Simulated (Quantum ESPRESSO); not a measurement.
Density of states of ZnCdTe (P1, 6 atoms in the cell).

```
CELL_PARAMETERS angstrom
      3.61040    -3.65713     0.00000
      3.61040     3.65713     0.00000
     -3.11474     0.00000     6.11573
ATOMIC_POSITIONS crystal
  Zn 0.57337 0.05328 0.89156
  Zn 0.05203 0.58054 0.39123
  Cd 0.28502 0.43625 0.08227
  Cd 0.44556 0.27671 0.57866
  Te 0.71262 0.96556 0.28439
  Te 0.95484 0.71110 0.77190
```

Method: PBEsol, GBRV 1.5 ultrasoft (PBESOL) pseudopotentials (plane waves; Quantum ESPRESSO).

SCF settings: ecutwfc = 50 Ry; ecutrho = 250 Ry; occupations = smearing; smearing = fermi-dirac; degauss = 0.0036749 Ry; potentials = {Zn: zn_pbesol_v1.uspp.F.UPF, Cd: cd_pbesol_v1.uspp.F.UPF, Te: te_pbesol_v1.uspp.F.UPF}; K_POINTS = automatic 3 3 3 0 0 0; conv_thr = 1e-11 Ry; mixing_beta = 0.5. Keys of the DOS step: nscf.calculation = nscf; nscf.nbnd = 47; nscf.startingwfc = random; nscf.diago_thr_init = 1e-06; nscf.diagonalization = cg; nscf.K_POINTS = automatic 6 6 6 0 0 0; dos.x.fildos = dos.dat; dos.x.Emin = -15 eV; dos.x.Emax = 30 eV; dos.x.DeltaE = 0.05 eV; dos.x.ngauss = 0; dos.x.degauss = 0.00735 Ry.

The starting cell comes from a database of computed structures (which also holds hypothetical and non-ambient phases and stackings), without a prior relaxation at this level. Its atoms were displaced at random from the sites of space group no. 9. Spin-orbit coupling is off. The run gives no clean gap (levels at the Fermi energy touch, overlap or are partly filled at this smearing), which alone does not show that the compound is a metal.

Total DOS (both spins), as means of the tabulated values in each energy bin; the zero is the program's Fermi level or highest filled level, and the curve is cut to this window:

| E (eV) | states/eV/cell |
|---|---|
| -7.75 | 0.00 |
| -7.25 | 9.07 |
| -6.75 | 26.5 |
| -6.25 | 0.03 |
| -5.75 | 1.66 |
| -5.25 | 1.92 |
| -4.75 | 2.85 |
| -4.25 | 2.22 |
| -3.75 | 2.34 |
| -3.25 | 2.91 |
| -2.75 | 2.88 |
| -2.25 | 2.58 |
| -1.75 | 3.84 |
| -1.25 | 3.48 |
| -0.75 | 3.71 |
| -0.25 | 1.60 |
| 0.25 | 0.73 |
| 0.75 | 2.12 |
| 1.25 | 2.93 |
| 1.75 | 2.31 |
| 2.25 | 2.24 |
| 2.75 | 3.46 |

Around zero the curve holds about 0.5 states/eV/cell.
